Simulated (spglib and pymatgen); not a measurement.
Space group Cmcm (No. 63); a = 3.864 Å, b = 17.593 Å, c = 5.616 Å, α = β = γ = 90.00°

```json
[
 {"atom": "Nd", "site": "4c", "symmetry": "m2m", "x": "0.0000", "y": "0.0878", "z": "0.7500"},
 {"atom": "Nd", "site": "4c", "symmetry": "m2m", "x": "0.0000", "y": "0.2271", "z": "0.2500"},
 {"atom": "Mg", "site": "4c", "symmetry": "m2m", "x": "0.0000", "y": "0.5684", "z": "0.2500"}
]
```

Q: How many optical modes are there at Γ, of which symmetry, and which show in IR and Raman spectra?

A: Point group mmm, 6 atoms in the primitive cell, 18 modes. Γ = 3Ag + 3B1g + 3B3g + 3B1u + 3B2u + 3B3u. Acoustic: B1u + B2u + B3u. IR active: 2B1u + 2B2u + 2B3u. Raman active: 3Ag + 3B1g + 3B3g. Silent: none. (Labels as in phonopy's character tables, standard setting.)

Structure: Materials Project mp-976425, relaxed with DFT. By spglib and pymatgen, symprec 0.01 Å.
